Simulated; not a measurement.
## The 2H-YI2 bilayer (2H stacking) between two gates

How do the bands of the 2H-YI2 bilayer (2H stacking) follow a displacement field between two gates?

Method: plane-wave DFT, PBEsol-D3(BJ), built-in PAW.

## Step 1: The starting structure

The cell holds 6 atoms: 4 I and 2 Y. Cell: a = 4.233 Å, b = 4.233 Å, c = 54.355 Å, α = 90.0°, β = 90.0°, γ = 120.0°. Regions: layer 1: 2H-YI2, 3 atoms (2 I and 1 Y); layer 2: 2H-YI2, 3 atoms (2 I and 1 Y). Vacuum lies along c.

## Step 2: Relaxation

The starting cell is a guess, so the in-plane lattice and the atoms are relaxed first, with the slab cut off from its images along the normal.

input.yaml reads:

```yaml
crystal:
  lattice:
    - [4.23324, 0.0, 0.0]
    - [-2.11662, 3.6660933803, 0.0]
    - [0.0, 0.0, 54.3549120439]
  atoms:
    - { symbol: I, position: [0.3333333333, 0.6666666667, 0.3927887876] }
    - { symbol: "Y", position: [0.0, 0.0, 0.4312163727], spin: 1.0 }
    - { symbol: I, position: [0.3333333333, 0.6666666667, 0.4696439579] }
    - { symbol: I, position: [0.0, 0.0, 0.5303560421] }
    - { symbol: "Y", position: [0.3333333333, 0.6666666667, 0.5687836273], spin: 1.0 }
    - { symbol: I, position: [0.0, 0.0, 0.6072112124] }
  periodic: [true, true, false]
magnetization:
  spin_polarized: true
kpoints:
  mp_grid: { grid: [12, 12, 1] }
hamiltonian:
  xc: pbesol
  dispersion: d3bj
scf:
  occupations: { method: fermi_dirac, width: 0.05 }
  convergence: { dr2_threshold: 1.0e-09 }
relax:
  f_tol: 0.004
  max_steps: 90
  cell: {}
output:
  write_potential: true
  write_density: true
  volumetric_format: npy
```

Command:

```bash
dft run input.yaml --threads 8 --pin off --max-ram 12288MiB --backend cpu --events-out ev --progress --plain --runs-dir out
```

Numbers of over 12 decimals in the logs are rounded to 6 here.

Log:

```text
Warning: relax.cell: scf.convergence.dr2_threshold = 1e-9 eV is looser than the 1.27949443805e-10 eV advised for a relaxation that steers and ends on the stress (1e-10 eV for each atom of the cell: 6, times the square of relax.cell.stress_2d_tol = 0.05 N/m over 21.7 Å (the atoms' height at the walk's start and 5 Å past either face), 2.309e-2 GPa, over a crystal's default 0.05). What an SCF threshold leaves in a stress goes as its square root, and in the free energy as the threshold itself, and one threshold admits the most on a small cell: [figures from the program's tests cut] Set scf.convergence.dr2_threshold to 1.27949443805e-10 eV or tighter. [rest of the remark cut]
Engine: dft, aarch64-unknown-linux-gnu
Pseudopotentials: kind: paw
Pseudopotential: I, paw, valence charge 17, recommended cutoff 420 eV (normal), I.paw
Pseudopotential: Y, paw, valence charge 11, recommended cutoff 420 eV (normal), Y.paw
Functional definition: PBEsol
  exchange = pbesol_x
  correlation = pbesol_c
Crystal: 6 atoms, lattice volume = 843.559 Å³
Basis set: ecut = 420 eV, 16375 PW (Γ), exchange–correlation on 60×60×750 points (8 copies of the dense FFT grid, shifted against one another)
Bands: 56, of which v1, the nominal top of the filled ones, is band 45 counted from 1 (44 counted from 0)
Symmetry: 12 space group operations
Space group: P-3m1 (ITA 164), of the structure as read, at distance tolerance 9.4e-5 Å
Magnetic group: BNS 164.85 (UNI 1315), of the structure as read, at distance tolerance 9.4e-5 Å
k-points: 19 of 144
Non-local potential: I, projectors of the file, l = 0: 2, l = 1: 2, l = 2: 2, l = 3: 2
Non-local potential: Y, projectors of the file, l = 0: 3, l = 1: 2, l = 2: 2, l = 3: 1
PAW form: soft (Blöchl's): semilocal exchange-correlation on the pseudo side does not see the compensation charge
PAW frozen core: I, regenerated for the run's functional, and the local potential with it (the file was generated under x = pbe(κ = 0.804, μ = 0.219515), c = pbe(β = 0.066725))
PAW frozen core: Y, regenerated for the run's functional, and the local potential with it (the file was generated under x = pbe(κ = 0.804, μ = 0.219515), c = pbe(β = 0.066725))
PAW one-centre angular grid: I, 590 points (default); XC on 64 Gauss nodes
PAW one-centre angular grid: Y, 590 points (default); XC on 64 Gauss nodes
Initial density: superposition of atomic densities (neutral atoms: chi_scale 0, normalization atom)
Starting moments: Σ|m| = 2 μB on 2 of 6 sites
Initial wavefunctions: pseudopotential atomic-orbital guess
Functional: x = pbesol(κ = 0.804, μ = 0.123457), c = pbesol(β = 0.046)
iter 1 solved again at ethr=9.09e-4 eV; its pass at ethr=3.10e-3 eV (dr2=8.18e-1 eV) is discarded
SCF iter   1: F=—  HF=-37328.158569 eV  |F-HF|=—  |Δ(HF+E_count)|=         —  Δρ=4.75e-3 (↑4.75e-3 ↓3.96e-3)  dr2=8.34e-1  dr2_m=5.53e-2  M=1.551 μB ∫|m|=1.648 μB  β_m=0.30  ethr=9.09e-4  ⟨swp⟩=2.0  Hψ=15177  notcnv=0
Mixer restart at iter 1: flushing history
preconditioner: auto → LDOS  [metal: Δε(μ)=0.015 eV  Ē_g=5.887 eV  σ=0.050 eV  W_gap=0.07  n_scr=110 (ndim 8)  ℏωp=6.5 eV  f_vac=0.713  D(μ)=3.83/eV (n_scr^D=14)]
spin=Collinear: LDOS preconditioning applied to the charge; magnetization (m = ρ↑ − ρ↓) channel mixes plain (no charge-response kernel on spin).
SCF iter   2: F=—  HF=-37328.125645 eV  |F-HF|=—  |Δ(HF+E_count)|=   3.29e-2  Δρ=3.32e-3 (↑3.32e-3 ↓2.56e-3)  dr2=2.29e-1  dr2_m=2.98e-2  M=1.640 μB ∫|m|=1.718 μB  β_m=0.46  ethr=9.09e-4  ⟨swp⟩=3.1  Hψ=3289  notcnv=0
SCF iter   3: F=—  HF=-37328.199977 eV  |F-HF|=—  |Δ(HF+E_count)|=         —  Δρ=1.36e-3 (↑1.36e-3 ↓1.08e-3)  dr2=3.35e-2  dr2_m=5.40e-3  M=1.752 μB ∫|m|=1.811 μB  β_m=0.46  ethr=2.55e-4  ⟨swp⟩=4.1  Hψ=4245  notcnv=0
SCF iter   4: F=—  HF=-37328.212551 eV  |F-HF|=—  |Δ(HF+E_count)|=   1.26e-2  Δρ=7.21e-4 (↑6.94e-4 ↓7.21e-4)  dr2=8.96e-3  dr2_m=1.90e-3  M=1.848 μB ∫|m|=1.906 μB  β_m=0.69  ethr=3.72e-5  ⟨swp⟩=2.6  Hψ=3338  notcnv=0  defer=6
SCF iter   5: F=—  HF=-37328.227890 eV  |F-HF|=—  |Δ(HF+E_count)|=   1.53e-2  Δρ=1.96e-4 (↑1.62e-4 ↓1.96e-4)  dr2=2.43e-4  dr2_m=1.91e-4  M=1.935 μB ∫|m|=2.001 μB  β_m=0.82  ethr=9.96e-6  ⟨swp⟩=3.1  Hψ=3945  notcnv=0  defer=6
SCF iter   6: F=—  HF=-37328.229067 eV  |F-HF|=—  |Δ(HF+E_count)|=   1.18e-3  Δρ=3.03e-5 (↑3.03e-5 ↓2.74e-5)  dr2=1.36e-5  dr2_m=5.33e-6  M=1.948 μB ∫|m|=2.019 μB  β_m=0.89  ethr=2.70e-7  ⟨swp⟩=3.8  Hψ=4106  notcnv=0  defer=6
SCF iter   7: F=—  HF=-37328.229095 eV  |F-HF|=—  |Δ(HF+E_count)|=   2.87e-5  Δρ=1.39e-5 (↑1.31e-5 ↓1.39e-5)  dr2=2.90e-5  dr2_m=4.49e-7  M=1.950 μB ∫|m|=2.021 μB  β_m=0.89  ethr=1.51e-8  ⟨swp⟩=3.1  Hψ=4124  notcnv=0  defer=6
SCF iter   8: F=—  HF=-37328.229092 eV  |F-HF|=—  |Δ(HF+E_count)|=   2.83e-6  Δρ=5.04e-6 (↑4.27e-6 ↓5.04e-6)  dr2=1.51e-6  dr2_m=5.26e-8  M=1.950 μB ∫|m|=2.022 μB  β_m=0.79  ethr=1.51e-8  ⟨swp⟩=2.8  Hψ=3775  notcnv=0  defer=6
SCF iter   9: F=—  HF=-37328.229092 eV  |F-HF|=—  |Δ(HF+E_count)|=   1.30e-7  Δρ=1.48e-6 (↑1.48e-6 ↓1.04e-6)  dr2=1.77e-8  dr2_m=9.21e-9  M=1.950 μB ∫|m|=2.022 μB  β_m=0.79  ethr=1.68e-9  ⟨swp⟩=3.0  Hψ=4252  notcnv=0  defer=6
SCF iter  10: F=—  HF=-37328.229092 eV  |F-HF|=—  |Δ(HF+E_count)|=   5.76e-8  Δρ=4.73e-7 (↑3.45e-7 ↓4.73e-7)  dr2=2.98e-9  dr2_m=9.31e-10  M=1.950 μB ∫|m|=2.022 μB  β_m=0.78  ethr=1.96e-11  ⟨swp⟩=3.6  Hψ=4670  notcnv=0  defer=6
SCF iter  11: F=-37328.229092 eV  HF=-37328.229092 eV  |F-HF|=1.21e-9  |Δ(HF+E_count)|=   6.57e-9  Δρ=1.92e-7 (↑1.92e-7 ↓1.23e-7)  dr2=6.82e-10  dr2_m=1.29e-10  M=1.950 μB ∫|m|=2.022 μB  ethr=1.11e-12  ⟨swp⟩=7.7  Hψ=14023  notcnv=0
SCF 1 converged in 11 iterations: F = -37328.229092 eV  dr2 = 6.82e-10
  greatest PAW one-centre occupation: 0.999 electrons in one spin orbital (limit 2), on the I atom at site 3 (counted from 0), in its partial waves of l = 2
relax step   1: F+E_penalty+E_count = -37328.22909233 eV  Δ(F+E_penalty+E_count) = +0.000e0 eV  max|allowed force component| = 8.235e-1 eV/Å  Δτ_max = 0.0000 Å  P = -8.121 N/m  Ω = 843.559 Å³  fix = [c, alpha, beta]  reactions: c -0.000 N/m  (11 SCF iters, accepted)
Crystal: 6 atoms, lattice volume = 791.919 Å³
Basis set: ecut = 420 eV, 15361 PW (Γ), exchange–correlation on 60×60×750 points (8 copies of the dense FFT grid, shifted against one another)
Initial density: handed on by an earlier stage of this run
Starting moments: Σ|m| = 2 μB on 2 of 6 sites; this step starts from the density that it was given
Initial wavefunctions: those handed on with the density
iter 1 solved again at ethr=5.06e-4 eV; its pass at ethr=3.10e-3 eV (dr2=4.55e-1 eV) is discarded
[...]
relax step   5: F+E_penalty+E_count = -37328.96103705 eV  Δ(F+E_penalty+E_count) = -9.837e-4 eV  max|allowed force component| = 1.688e-2 eV/Å  Δτ_max = 0.0298 Å  P = -0.016 N/m  Ω = 737.918 Å³  energy of the carried Pulay correction = +3.100e-3 eV  fix = [c, alpha, beta]  reactions: c -0.000 N/m  (9 SCF iters, accepted)
[...]
relax step   6: F+E_penalty+E_count = -37328.96107302 eV  Δ(F+E_penalty+E_count) = -3.597e-5 eV  max|allowed force component| = 3.475e-4 eV/Å  Δτ_max = 0.0014 Å  P = +0.004 N/m  Ω = 737.813 Å³  energy of the carried Pulay correction = +3.103e-3 eV  fix = [c, alpha, beta]  reactions: c +0.000 N/m  (6 SCF iters, accepted)
Basis set: ecut = 420 eV, 14581 PW (Γ), exchange–correlation on 54×54×750 points (8 copies of the dense FFT grid, shifted against one another)
Initial wavefunctions: pseudopotential atomic-orbital guess (no wavefunctions were taken with the density)
iter 1 solved again at ethr=2.84e-7 eV; its pass at ethr=3.10e-3 eV (dr2=2.56e-4 eV) is discarded
SCF iter   1: F=—  HF=-37328.958216 eV  |F-HF|=—  |Δ(HF+E_count)|=         —  Δρ=2.56e-5 (↑2.56e-5 ↓2.56e-5)  dr2=2.87e-6  dr2_m=1.31e-8  M=1.752 μB ∫|m|=1.807 μB  β_m=0.65  ethr=2.84e-7  ⟨swp⟩=6.4  Hψ=21555  notcnv=0
preconditioner: auto → LDOS  [metal: Δε(μ)=0.026 eV  Ē_g=8.842 eV  σ=0.050 eV  W_gap=0.13  n_scr=28 (ndim 8)  ℏωp=8.0 eV  f_vac=0.722  D(μ)=2.12/eV (n_scr^D=12)]
spin=Collinear: LDOS preconditioning applied to the charge; magnetization (m = ρ↑ − ρ↓) channel mixes plain (no charge-response kernel on spin).
SCF iter   2: F=—  HF=-37328.958182 eV  |F-HF|=—  |Δ(HF+E_count)|=   3.45e-5  Δρ=8.20e-6 (↑8.11e-6 ↓8.20e-6)  dr2=2.89e-7  dr2_m=2.04e-9  M=1.752 μB ∫|m|=1.807 μB  β_m=0.56  ethr=3.19e-9  ⟨swp⟩=3.2  Hψ=4544  notcnv=0
SCF iter   3: F=—  HF=-37328.958182 eV  |F-HF|=—  |Δ(HF+E_count)|=   5.40e-7  Δρ=2.10e-6 (↑2.09e-6 ↓2.10e-6)  dr2=2.05e-8  dr2_m=2.03e-10  M=1.752 μB ∫|m|=1.807 μB  β_m=0.65  ethr=3.21e-10  ⟨swp⟩=3.2  Hψ=3326  notcnv=0
SCF iter   4: F=—  HF=-37328.958182 eV  |F-HF|=—  |Δ(HF+E_count)|=   6.36e-8  Δρ=2.86e-7 (↑2.86e-7 ↓2.73e-7)  dr2=1.34e-9  dr2_m=2.19e-11  M=1.752 μB ∫|m|=1.807 μB  β_m=0.66  ethr=2.28e-11  ⟨swp⟩=3.8  Hψ=4755  notcnv=0
SCF iter   5: F=-37328.958182 eV  HF=-37328.958182 eV  |F-HF|=4.07e-10  |Δ(HF+E_count)|=   2.99e-9  Δρ=7.79e-8 (↑7.79e-8 ↓6.85e-8)  dr2=2.37e-10  dr2_m=7.42e-12  M=1.752 μB ∫|m|=1.807 μB  ethr=1.11e-12  ⟨swp⟩=14.3  Hψ=16122  notcnv=0
SCF 7 converged in 5 iterations: F = -37328.958182 eV  dr2 = 2.37e-10
relax step   7: F+E_penalty+E_count = -37328.95818244 eV  Δ(F+E_penalty+E_count) = +2.891e-3 eV  max|allowed force component| = 3.864e-4 eV/Å  Δτ_max = 0.0000 Å  P = -0.007 N/m  Ω = 737.813 Å³  fix = [c, alpha, beta]  reactions: c -0.000 N/m  stress off target by 6.64e-3 N/m on what of the cell is left free  SCF on the basis re-selected at this cell (its energy is not comparable with the rows above)  (5 SCF iters)
basis re-selected at this cell: Δ(F+E_penalty+E_count) = +2.891e-3 eV, ΔP = -0.010 N/m vs the last step (what re-selecting the basis moved, of the pressure what is left beyond the Pulay correction that the steps carried, after the strain that the cell walked since its last selection, with what the two solves' SCF thresholds leave and, on support functions, any second-order correction that the steps lacked; it is no measure of the basis error at this ecutwfc). The dense FFT grid was sized anew with the basis: this SCF ran on 27×27×375 points, the steps before it on 30×30×375, so part of this shift can come from that change (see relax.cell in the input reference). [rest of the remark cut]
WARN: The output density's exchange-correlation potential varies sharply where the density is thin. Do not read a vacuum level from v_tot or v_xc, or from such a field of the output density. On a cell that repeats whose density bears no net charge and no dipole along the vacuum's axis use v_es (v_loc + v_h of the components); under efield.dipole_correction with no amplitude use v_es + v_field, which holds any externa [...]
an SCF from antiferromagnetic starting moments (0.00, -1.00, 0.00, 0.00, 1.00, 0.00 Bohr magnetons, atom by atom) was not made, so that it is not known whether that order lies lower: the deck asks for what bars it, or types moments that do (magnetization.spin_polarized, in the input reference, names some of the keys), or the run goes by scf.lower_state_search: light, the default, which as a rule tries one only behind [...]
SCF converged after 5 iterations
Magnetization: 1.7523 μB (45.8761 up, 44.1239 down)
Absolute magnetization: 1.8096 μB (∫|ρ↑−ρ↓|, with the PAW one-centre terms)
Spin contamination: 0.0073 ħ² per cell (⟨S²⟩ above its minimum at these occupations)
Per-site moments (μB) at R_I (Å): [(0.012190, 1.254847), (0.340545, 1.252499), (0.012243, 1.252499), (0.012243, 1.252499), (0.340545, 1.252499), (0.012190, 1.254847)]
Free energy (F): -37328.958182 eV
Harris-Foulkes:  -37328.958182 eV  (|F-HF|=4.07e-10)
Internal energy: -37328.940589 eV  (E = F + TS)
E sigma→0 (E₀):  -37328.949386 eV
Entropy (-TS):   -0.017593 eV (-2.932 meV/atom)
Fermi energy:    -3.700258 eV
--- Per-component energies (eV) ---
  E_band       = -2847.658907
  E_kinetic    = 1374.055317
  E_local      = -491691.586388  (includes V_loc(G=0)·N_el)
  E_nonlocal   = -251.155812
  E_hartree    = 245207.779502
  E_xc         = -855.618764
  E_vxc        = -914.850154  (∫ρ·V_xc dr)
  E_paw        = -24494.709850  (= ΣΔE_a)
  E_vpaw       = -1779.677236  (= ΣTr[D̂ρ^β])
  E_aug_tail   = 0.000075  (compensation charges beyond the density's cutoff)
  E_ewald      = 233382.200672
  E_disp       = -1.851456  (pairwise vdW)
  E_core_change = 1.946114  (= ΣΔE_core)
  E_smearing   = -0.017593  (= −TS)
  E_closure    = -0.000000  (closes the sum)
  Σ components = -37328.958182   (vs F -37328.958182, Δ=0.00e0)
--- Forces (eV/Å), atoms counted from 1 ---
  atom   1  I      0.00000000    -0.00000000    -0.00038635
  atom   2  Y     -0.00000000    -0.00000000     0.00032883
  atom   3  I      0.00000000    -0.00000000    -0.00011717
  atom   4  I     -0.00000000     0.00000000     0.00011717
  atom   5  Y      0.00000000     0.00000000    -0.00032883
  atom   6  I      0.00000000     0.00000000     0.00038635
  max |Σ_I F_I| component: 2.31e-18 eV/Å
--- 2D stress c σ (N/m, compression-positive) ---
       -0.006635       0.000000      -0.000000
        0.000000      -0.006635       0.000000
       -0.000000       0.000000      -0.000000
  P = ½ c Tr σ = -0.0066 N/m
--- Band table (eV; the first three rows and the last of 38) ---
  k-point 0 ↑: bands = [... 41 lower, -6.3539, -6.2716, -6.2716, -3.8470, -3.5337, -2.2423, -2.2423, -2.1359, ... 7 higher]
  k-point 1 ↑: bands = [... 41 lower, -6.4827, -6.4397, -6.3566, -3.8360, -3.6206, -2.2920, -2.2764, -2.2106, ... 7 higher]
  k-point 2 ↑: bands = [... 41 lower, -6.6281, -6.6189, -6.5623, -3.8926, -3.8837, -2.4839, -2.2555, -2.0802, ... 7 higher]
  k-point 18 ↓: bands = [... 41 lower, -7.9465, -7.2275, -7.2275, -2.7240, -2.5881, -1.5814, -1.1255, -1.1255, ... 7 higher]
  the weakly bound empty levels are not read free of the cell's end (no_gap_told)
--- Relaxed structure (6 steps of the walk, 6 accepted, 1 SCFs on fresh bases) ---
  F+E_penalty+E_count = -37328.95818244 eV   max|allowed force component| = 3.864e-4 eV/Å   (the final SCF, on the basis selected at the relaxed cell)
  cell:  # Å, volume = 737.8135 Å³
    - [3.959028, 0, 0]
    - [-1.979514, 3.428619, 0]
    - [0, 0, 54.3549120439]
  atoms:
    - { symbol: I, position: [0.333333, 0.666667, 0.396943] }
    - { symbol: Y, position: [1.051456202236223e-17, -5.0885221963063406e-17, 0.433874] }
    - { symbol: I, position: [0.333333, 0.666667, 0.470645] }
    - { symbol: I, position: [8.776056364753481e-18, -5.088522196306341e-17, 0.529355] }
    - { symbol: Y, position: [0.333333, 0.666667, 0.566126] }
    - { symbol: I, position: [7.277747210887165e-18, -5.08852219630634e-17, 0.603057] }
```

Wall time 1.8 min (8 threads of Arm Neoverse V2, shared host); peak memory 3 GiB; 14 min of CPU time.

Relaxation path:

```csv
step,energy less that of the first step (eV),largest force component (eV/Å),volume (Å³)
1,0.0000,0.8235,843.56
2,-0.6014,0.0922,791.92
3,-0.7241,0.0917,740.90
4,-0.7310,0.0417,738.66
5,-0.7319,0.0169,737.92
6,-0.7320,0.0003,737.81
7*,-0.7291,0.0004,737.81
```

Relaxation steps marked * repeat the geometry before them on a plane-wave basis chosen anew for their cell, so energy and pressure can jump there.

Forces are held to the 12 operations that the run works with; a distortion that breaks them can't arise in this run.

```csv
cell as run,before,after,change
a (Å),4.233,3.959,-6.5 %
b (Å),4.233,3.959,-6.5 %
```

The atoms that moved most (Å, along periodic axes as changes of fractional coordinates times the final cell, across vacuum about the mean position):

```csv
atom,dx,dy,dz,length
I1,0.000,0.000,0.226,0.226
I6,0.000,0.000,-0.226,0.226
Y2,0.000,0.000,0.144,0.144
Y5,0.000,0.000,-0.144,0.144
I4,0.000,0.000,-0.054,0.054
I3,0.000,0.000,0.054,0.054
```

The relaxed structure:

```xyz
6
Lattice="3.9590 0.0000 0.0000 -1.9795 3.4286 0.0000 0.0000 0.0000 54.3549" Properties=species:S:1:pos:R:3
I     0.0000    2.2857   21.5758
Y     0.0000    0.0000   23.5832
I     0.0000    2.2857   25.5819
I     0.0000    0.0000   28.7730
Y     0.0000    2.2857   30.7717
I     0.0000    0.0000   32.7791
```

Numbers from this step:

- energy at zero smearing: -37328.9494 eV
- total moment: 1.752 μB
- site moments: 0.01219, 0.3405, 0.01224, 0.01224, 0.3405, 0.01219 μB

Site moment by atom:

```csv
atom,site moment (μB)
I1,0.012
Y2,0.341
I3,0.012
I4,0.012
Y5,0.341
I6,0.012
```

The lattice constant a goes from 4.233 to 3.959 Å.

(Continued in part 2 of 3.)

[Logs are printed without paths, hosts, clocks, repeated set-up lines and the standing remarks that a program may print on its own settings, such as how far it seeks lower states.]

[Hosts, paths, dates, database ids (printed as entryN), source tags and the programs' standing remarks are cut or masked in the printed files.]

[Maps of the electrostatic potential energy from the program leave out the sawtooth potential of an applied field or a dipole correction, so their vacuum need not be flat; planar profiles and work functions include it.]
